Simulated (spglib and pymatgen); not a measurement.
```cif
data_Ca4Fe4O24Si8
_chemical_formula_sum 'Ca4 Fe4 Si8 O24'
_space_group_name_H-M_alt 'C2/c'
_space_group_IT_number 15
_space_group_name_Hall '-C 2yc'
_cell_length_a 9.97518
_cell_length_b 9.15447
_cell_length_c 5.33435
_cell_angle_alpha 90.000
_cell_angle_beta 105.379
_cell_angle_gamma 90.000
loop_
_space_group_symop_operation_xyz
  'x, y, z'
  '-x, -y, -z'
  '-x, y, -z+1/2'
  'x, -y, z+1/2'
  'x+1/2, y+1/2, z'
  '-x+1/2, -y+1/2, -z'
  '-x+1/2, y+1/2, -z+1/2'
  'x+1/2, -y+1/2, z+1/2'
loop_
_atom_site_label
_atom_site_type_symbol
_atom_site_symmetry_multiplicity
_atom_site_Wyckoff_symbol
_atom_site_fract_x
_atom_site_fract_y
_atom_site_fract_z
_atom_site_occupancy
Ca1 Ca 4 e 0.00000 0.70156 0.25000 1
Fe1 Fe 4 e 0.00000 0.09184 0.25000 1
Si1 Si 8 f 0.21210 0.40775 0.26309 1
O1 O 8 f 0.11921 0.09136 0.65391 1
O2 O 8 f 0.13527 0.25474 0.17521 1
O3 O 8 f 0.34930 0.01662 0.50143 1
```

Task: List the strongest reflections for Mo Kα radiation (λ = 0.71073 Å).

Result: Simulated powder pattern, Mo Kα, λ = 0.71073 Å (kinematic, ideal powder, no thermal factors, no anomalous dispersion; the 30 strongest lines at most, above 1 %, up to 2θ = 45°):

```
2θ (°)  d (Å)  I/Imax (%)       hkl
------  -----  ----------  --------
6.14    6.631          22     (110)
8.48    4.809          11     (200)
12.31   3.316         9.5     (220)
13.37   3.052         100  (-2 2 1)
13.49   3.026          39     (310)
13.83   2.951          11  (-3 1 1)
15.57   2.624          34  (-1 3 1)
15.83   2.580          46     (221)
15.89   2.572          43     (002)
18.08   2.262          14     (112)
18.76   2.181          26  (-3 3 1)
19.00   2.154          15  (-4 2 1)
19.94   2.053          11     (202)
19.98   2.048          14  (-4 0 2)
22.79   1.799          19     (150)
23.99   1.710         6.9     (042)
24.69   1.662          19  (-5 3 1)
24.86   1.651          22  (-2 2 3)
25.83   1.590         7.1     (350)
26.30   1.562         7.4     (402)
26.36   1.558         6.5  (-6 0 2)
26.83   1.532          15  (-1 3 3)
28.17   1.460          23     (531)
28.56   1.441         6.9     (152)
28.58   1.440          11  (-3 5 2)
30.35   1.357         8.5  (-7 1 2)
31.43   1.312         9.4     (062)
32.26   1.279          10     (352)
37.62   1.102         6.5  (-2 8 1)
37.73   1.099         8.3     (750)
```

Structure: Materials Project mp-18890, relaxed with DFT. Analysis: spglib and pymatgen, 0.01 Å.
